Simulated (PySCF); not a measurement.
Delta-SCF ions had no search for a lower state. Excitations are Tamm–Dancoff values on a coarser integration grid. The basis has no diffuse functions, so Rydberg states are missing or too high.

Cartesian coordinates (Å):
```xyz
9

B      1.8818    -0.6493     0.3296
B      0.2709    -0.8543     0.2103
B     -0.8381     0.2457    -0.1375
C     -1.7944     1.1985    -0.4384
H      2.4020    -0.3762     1.3688
H      2.6029    -0.7993    -0.6099
H     -0.1292    -1.9680     0.4081
H     -2.8519     0.9680    -0.4961
H     -1.5440     2.2349    -0.6350
```
Charge 0, multiplicity 1.

Give the S1 excitation (TDA), vertical ionisation energy (Delta-SCF) and brightest of the four lowest singlets (TDA) at the level CAM-B3LYP-D3(BJ)/def2-TZVP (PySCF).


| Quantity | Result |
|---|---|
| S1 excitation (TDA) | 3.94 eV |
| vertical ionisation energy (Delta-SCF) | 9.11 eV |
| brightest of the four lowest singlets (TDA) | 5.03 eV |
